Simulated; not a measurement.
Band structure of ZrBrN (P1, 6 atoms in the cell).

```yaml
crystal:
  lattice:
    - [3.61974, 0.00000, 0.00000]
    - [0.00000, 4.11929, 0.00000]
    - [0.00000, 0.00000, 9.02239]
  atoms:
    - { symbol: Zr, position: [0.99452, 0.48775, 0.09433] }
    - { symbol: Zr, position: [0.49275, 0.00589, 0.89976] }
    - { symbol: Br, position: [0.98100, 0.98537, 0.66943] }
    - { symbol: Br, position: [0.50911, 0.51379, 0.33459] }
    - { symbol: N, position: [0.99881, 0.99624, 0.03194] }
    - { symbol: N, position: [0.52381, 0.51095, 0.96995] }
```

Level of theory: PBEsol, PAW files made with PBE (plane waves).

Settings: kpoints.mp_grid.grid = 5 4 2; hamiltonian.xc = pbesol; hamiltonian.pseudopotentials = {kind: paw} (the program's default PAW files); scf.occupations.method = fixed; kpoints.band_path.npoints = 8.

The starting cell comes from a database of computed structures (which also holds hypothetical and non-ambient phases and stackings), without a prior relaxation at this level. Its atoms were displaced at random from the sites of space group no. 59.

### Question
Predict the gap along the standard path and the places of the band edges.

### Answer
The gap along the path is 1.90 eV, direct at Γ to within 0.01 eV.

Levels in eV from the top of the valence band on the path, bands 21 to 28:
| point | 21 | 22 | 23 | 24 | 25 | 26 | 27 | 28 |
|---|---|---|---|---|---|---|---|---|
| Γ | -1.04 | -0.93 | -0.29 | 0.00 | 1.90 | 3.19 | 3.61 | 4.39 |
| X | -1.03 | -0.95 | -0.87 | -0.54 | 3.42 | 3.47 | 3.72 | 4.00 |
| S | -1.69 | -1.43 | -1.35 | -1.28 | 2.74 | 3.20 | 3.33 | 3.48 |
| Y | -1.71 | -1.50 | -0.99 | -0.52 | 2.81 | 3.03 | 3.66 | 4.08 |
| Z | -0.94 | -0.80 | -0.39 | -0.03 | 1.90 | 3.19 | 3.59 | 4.33 |
| U | -1.03 | -0.94 | -0.87 | -0.54 | 3.30 | 3.35 | 3.67 | 3.97 |
| R | -1.57 | -1.43 | -1.30 | -1.24 | 2.74 | 3.26 | 3.41 | 3.47 |
| T | -1.17 | -1.04 | -0.98 | -0.51 | 2.83 | 3.06 | 3.53 | 3.86 |

Keys are those of the program.
